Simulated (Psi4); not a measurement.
Psi4 input (wB97X-D/6-311+G**):

```
memory 1500 MB

molecule {
-1 1
C     1.93167300   -0.23326600    0.04954200
C     0.62367000   -0.46997200   -0.30476800
O     0.14385400   -1.35576800   -1.08410700
C    -0.40748200    0.47185200    0.33305900
O    -0.16589300    1.38616200    1.10608100
C    -1.84424900    0.18758000   -0.07585200
H     2.72525600   -0.85110800   -0.35437400
H     2.17803900    0.56792400    0.73121700
H    -1.93564500    0.24877400   -1.16158200
H    -2.10172200   -0.84158200    0.17996400
H    -2.51129100    0.89568500    0.41709200
symmetry c1
no_reorient
no_com
}

set {
  basis 6-311+G**
  reference rks
  scf_type df
  df_basis_scf def2-universal-jkfit
  dft_radial_points 99
  dft_spherical_points 590
  e_convergence 1e-8
  d_convergence 1e-7
  maxiter 150
}

e = energy('wb97x-d')
print_out(f'\nFINAL {e:.10f} DIPOLE {variable("CURRENT DIPOLE")[0]:.6f} {variable("CURRENT DIPOLE")[1]:.6f} {variable("CURRENT DIPOLE")[2]:.6f}\n')
```

From the output:

```
     141A      3.739745   142A      3.768249   143A      3.920732
     144A      4.010948   145A      4.015540   146A      4.069199
     147A      4.146693   148A      4.360040   149A      4.490812
     150A      4.569246   151A      5.317618   152A      5.404378
     153A      5.477161   154A      5.543241   155A      5.967649
     156A      6.084539   157A     24.087640   158A     24.101035
     159A     24.243568   160A     24.456219   161A     50.298365
     162A     50.392276

    Final Occupation by Irrep:
              A
    DOCC [    23 ]
    NA   [    23 ]
    NB   [    23 ]

  @DF-RKS Final Energy:  -305.88334470038899

   => Energetics <=

    Nuclear Repulsion Energy =            217.0798012722400472
    One-Electron Energy =                -855.4161772400333348
    Two-Electron Energy =                 360.7520727824657456
    DFT Exchange-Correlation Energy =     -28.2955508474266253
    Empirical Dispersion Energy =          -0.0034906676348466
    VV10 Nonlocal Energy =                  0.0000000000000000
    Total Energy =                       -305.8833447003889887

Computation Completed

Properties will be evaluated at   0.000000,   0.000000,   0.000000 [a0]

Properties computed using the SCF density matrix

 Multipole Moments:

 ------------------------------------------------------------------------------------
     Multipole            Electronic (a.u.)      Nuclear  (a.u.)        Total (a.u.)
 ------------------------------------------------------------------------------------

 L = 1.  Multiply by 2.5417464519 to convert [e a0] to [Debye]
 Dipole X            :         -1.2007366           -0.0000057           -1.2007422
 Dipole Y            :          0.6375227            0.0000170            0.6375397
 Dipole Z            :          0.3695317           -0.0000094            0.3695223
 Magnitude           :                                                    1.4088242

 ------------------------------------------------------------------------------------

FINAL -305.8833447004 DIPOLE -1.200742 0.637540 0.369522

*** Psi4 exiting successfully. Buy a developer a beer!
```

The dipole moment of an ion depends on the origin.

The geometry given is a B3LYP-D3(BJ)/def2-TZVP minimum.
